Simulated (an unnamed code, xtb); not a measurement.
One start, two levels: [Al(Me)F2]+, ligands placed rigidly round Al1: trigonal planar.

```xyz
7

Al     0.0574    -0.7795     0.7138
C     -0.0467     0.6705    -0.6171
H     -1.0465     0.7434    -1.0453
H      0.6606     0.5006    -1.4280
H      0.1738     1.6374    -0.1649
F     -1.2558    -1.1401     1.6450
F      1.4573    -1.6323     0.8966
```
Charge +1, spin multiplicity 2.

With GFN2-xTB in xtb the first stationary point (very flat minimum (lowest mode 8i cm⁻¹; its symmetry is not resolved)) lies 4.92 kcal/mol below the start; the intended bonds are there, in a shape that is trigonal planar; point group C1.

Task: What does PBE0/def2-TZVP, unrestricted as run in the unnamed code give from the same start?

Result: The same connectivity: the first stationary point (very flat minimum (lowest mode 5i cm⁻¹; its symmetry is not resolved)) lies 21.5 kcal/mol below the start; the intended bonds are there, in a shape that is planar with angles of 106°, 106° and 147°; point group Cs.
Bonds (Å): Al1–C2 2.217, Al1–F6 1.603, Al1–F7 1.603, C2–H3 1.090, C2–H4 1.091, C2–H5 1.095; angles (°): C2–Al1–F6 106.3, C2–Al1–F7 106.3, F6–Al1–F7 147.4, Al1–C2–H3 98.3, Al1–C2–H4 98.2, Al1–C2–H5 92.7, H3–C2–H4 119.9, H3–C2–H5 118.2, H4–C2–H5 118.2. GFN2-xTB: This xTB method has no spin polarisation; the multiplicity only sets the occupations.
PBE0: <S²> = 0.75. Bonds are judged by distance (1.2 times the sum of covalent radii, 1.32 for bridging hydrogen, 1.5 where pieces are held stiffly; atoms across a flat four-ring of two O, N, S or halogen bridges, and doubly bridged s-block atoms, are not joined).
